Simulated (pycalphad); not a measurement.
All values are pycalphad results on the COST 507 light-alloy database (1999) (1 atm), not direct measurements. The database dates from 1999; later assessments differ in places, in temperatures and in the compounds included.

### Question
How does the equilibrium phase assembly of Zn-22.38Sn (at.%) change on cooling from 577 °C to 37 °C?

### Answer
| T (°C) | phases above | phases below |
|---|---|---|
| 370.6 | liquid | hcp (Zn) + liquid |
| 198.5 | hcp (Zn) + liquid | bct (Sn) + hcp (Zn) |
Changes were sought between steps of 20 K, so a narrower field can be missed.
